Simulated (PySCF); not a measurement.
Gas-phase reaction: 3 HBr + SiCl₂ ⇌ SiHBr₃ + 2 HCl

Computed with PySCF and rigid-rotor harmonic-oscillator thermochemistry at 1 bar. Table values come from the NASA 1993 polynomials. † marks an energy on the PBE0/def2-TZVP geometry and frequencies; other levels use their own. 6-31G* has spherical d functions here. All species are closed-shell singlets. B3LYP is the form with VWN-RPA correlation. Br: all electrons, no relativistic terms. The table's entry may be an old estimate for SiCl₂, SiHBr₃ (not checked at source).

M06-2X/def2-TZVP† gives ΔH°(298 K) = -211.5 kJ.

**Question.** What does B3LYP/6-31G* give, and where does the table lie?

**Answer.** B3LYP/6-31G*: -179.2 kJ. Table: -209.6 kJ.
